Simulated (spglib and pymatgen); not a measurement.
Space group Pm-3m (No. 221); a = b = c = 4.3034 Å, α = β = γ = 90.00°

| atom | site | symmetry | x | y | z |
|---|---|---|---|---|---|
| Li | 3c | 4/mm.m | 0.0000 | 0.5000 | 0.5000 |
| Mg | 1a | m-3m | 0.0000 | 0.0000 | 0.0000 |

Task: What layers does a cut along (001) meet, and what is the surface unit cell?

Result: Surface mesh 4.303 Å × 4.303 Å, angle 90.0°, area 18.52 Å². The stacking repeats (up to a lateral shift) every 4.303 Å. Layers (atoms within 0.1 Å grouped), per mesh:

| layer | height (Å) | atoms | gap to next (Å) |
|---|---|---|---|
| 1 | 0.00 | Li2 | 2.15 |
| 2 | 2.15 | Li Mg | 2.15 |

The structure is the DFT-relaxed one (GGA, GGA+U or r2SCAN) of Materials Project entry mp-976254. Worked out with spglib and pymatgen to 0.01 Å.
